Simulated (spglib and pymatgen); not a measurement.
Total pair distribution g(r) of the ideal crystal, all pairs weighted alike, broadened by a Gaussian of σ = 0.08 Å:

(r (Å), g(r)): (2.0, 0.00); (2.1, 0.02); (2.2, 0.51); (2.3, 2.62); (2.4, 3.07); (2.5, 0.85); (2.6, 0.69); (2.7, 3.73); (2.8, 5.08); (2.9, 2.05); (3.0, 0.38); (3.1, 0.03); (3.2, 0.00); (3.3, 0.00); (3.4, 0.00); (3.5, 0.00); (3.6, 0.00); (3.7, 0.01); (3.8, 0.06); (3.9, 0.19); (4.0, 1.31); (4.1, 2.35); (4.2, 1.46); (4.3, 2.41); (4.4, 2.08); (4.5, 0.45); (4.6, 0.78); (4.7, 2.43); (4.8, 1.67); (4.9, 0.26); (5.0, 0.09); (5.1, 0.30); (5.2, 0.95); (5.3, 1.50); (5.4, 1.44); (5.5, 1.76); (5.6, 0.83); (5.7, 0.12); (5.8, 0.05); (5.9, 0.14); (6.0, 0.17)

To which candidate does the pair distribution belong?
A. TiCo2, P6₃/mmc (No. 194), a = b = 4.7337 Å, c = 15.3921 Å, α = β = 90.00°, γ = 120.00°
B. TiO2, Pbca (No. 61), a = 5.1491 Å, b = 9.1942 Å, c = 5.4591 Å, α = β = γ = 90.00°
C. Co3Si, P6₃/mmc (No. 194), a = b = 4.9765 Å, c = 3.9728 Å, α = β = 90.00°, γ = 120.00°

A, TiCo2, P6₃/mmc (No. 194), a = b = 4.7337 Å, c = 15.3921 Å, α = β = 90.00°, γ = 120.00°

Other candidates: Co3Si, DFT-relaxed, Materials Project mp-1079393; TiO2, DFT-relaxed, Materials Project mp-1840.

Coordinates from mp-1191422 of the Materials Project (computed, not measured). (spglib and pymatgen; tolerance 0.01 Å.)
